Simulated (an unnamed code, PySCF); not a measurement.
Cl₂GeH, SMILES [Cl][GeH][Cl] (connectivity only; charge and spin as stated), charge +1, multiplicity 1. Atoms are numbered in the order given.

```xyz
4

Cl     0.0052    -0.5384     1.7524
Ge    -0.0234     0.5175     0.0000
Cl     0.0052    -0.5384    -1.7524
H     -0.0647     2.0361     0.0000
```
Charge +1, spin multiplicity 1.

Coordinates come from a r2SCAN-D4/def2-TZVP optimisation. The spin state was assumed, not searched. The isomer is the one that the SMILES or the coordinates give; other isomers of the formula were not compared.

Two levels are set side by side: PBE-D3(BJ)/def2-TZVP (unnamed code) and r2SCAN-D4/def2-TZVP (unnamed code). Each level has its own optimised geometry; the coordinates shown are those of the second. Frequencies come from the Hessian of PySCF at each geometry. Differences are taken from unrounded values.

| quantity | r2SCAN-D4 | PBE-D3(BJ) | PBE-D3(BJ) minus r2SCAN-D4 |
|---|---|---|---|
| mean bond length (Å) | 1.870 | 1.888 | 0.018 |
| bond Cl1–Ge2 (Å) | 2.046 | 2.065 | 0.019 |
| bond Ge2–Cl3 (Å) | 2.046 | 2.065 | 0.019 |
| bond Ge2–H4 (Å) | 1.519 | 1.535 | 0.016 |
| highest harmonic wavenumber (cm⁻¹) | 2211 | 2130 | -81 |
| mean harmonic wavenumber (cm⁻¹) | 755 | 723 | -32 |
| zero-point energy (kcal/mol) | 6.47 | 6.20 | -0.27 |
